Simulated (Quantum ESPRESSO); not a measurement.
Field gradients of Cs2NaSbF6 from PBE PAW (JTH datasets; density from pw.x of a modified build of Quantum ESPRESSO, gradients reconstructed from it by a script), 30 Ha, k-mesh 4×4×4 through Γ:

```xyz
10
Lattice="0.0000 4.6320 4.6320 4.6320 0.0000 4.6320 4.6320 4.6320 0.0000" Properties=species:S:1:pos:R:3 pbc="T T T"
Cs     6.9481     6.9481     6.9481
Cs     2.3160     2.3160     2.3160
Na     4.6320     4.6320     4.6320
Sb     0.0000     0.0000     0.0000
F      2.2254     4.6320     4.6320
F      7.0387     4.6320     4.6320
F      4.6320     2.2254     4.6320
F      4.6320     7.0387     4.6320
F      4.6320     4.6320     2.2254
F      4.6320     4.6320     7.0387
```
The geometry is a computed Materials Project entry, not a measured one. It is Cs2NaSbF6 in Fm-3m; whether this form has been observed was not checked. Stability against distortions was not tested.

Vzz is the sum of three terms, each taken along its main axis: the smooth valence density, the ions (nucleus and frozen core) with the augmentation charges of all other spheres, and the all-electron minus smooth density in the atom's own sphere. The split hangs on the datasets.  Cores are frozen. Against all-electron runs on small test molecules, this scheme's |Vzz| missed by −6 to +4 % (−29 % in KF) on F.

```tsv
site	smooth valence density	ions and other spheres	own sphere	Vzz (a.u.)
F (atoms 5, 6, 7, 8, 9, 10)	-0.110	0.223	?	?
```

**Question.** Fill in the missing entries.

**Answer.** 
- F (atoms 5, 6, 7, 8, 9, 10), own sphere: 0.495
- F (atoms 5, 6, 7, 8, 9, 10), Vzz (a.u.): 0.608
